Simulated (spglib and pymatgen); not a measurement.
Space group Cmmm (No. 65); a = 11.5913 Å, b = 11.8601 Å, c = 3.8072 Å, α = β = γ = 90.00°

```
atom  site  symmetry       x       y       z
----  ----  --------  ------  ------  ------
Er      4g       2mm  0.3478  0.0000  0.0000
Er      4i       m2m  0.0000  0.1870  0.0000
Ni      4e     ..2/m  0.2500  0.2500  0.0000
Ni      2d       mmm  0.5000  0.5000  0.5000
Ni      8q       ..m  0.1073  0.3226  0.5000
Ni      8q       ..m  0.1827  0.1079  0.5000
Ni      4g       2mm  0.1236  0.0000  0.0000
C       4f     ..2/m  0.2500  0.2500  0.5000
C       4j       m2m  0.5000  0.0572  0.5000
```

Q: Describe the stacking of atomic layers parallel to (011) and the surface mesh of an ideal cut.

A: Surface mesh 11.591 Å × 12.456 Å, angle 90.0°, area 144.38 Å². The stacking repeats (up to a lateral shift) every 1.813 Å. Layers (atoms within 0.1 Å grouped), per mesh:

```
layer  height (Å)    atoms  gap to next (Å)
-----  ----------  -------  ---------------
1            0.00      Ni2             0.18
2            0.18        C             0.21
3            0.39  Er2 Ni3             0.21
4            0.60        C             0.18
5            0.78      Ni2             0.26
6            1.05   Ni2 Er             0.25
7            1.30   Ni2 C2             0.25
8            1.55   Er Ni2             0.26
```

Coordinates from mp-28147 of the Materials Project (computed, not measured). (spglib and pymatgen; tolerance 0.01 Å.)
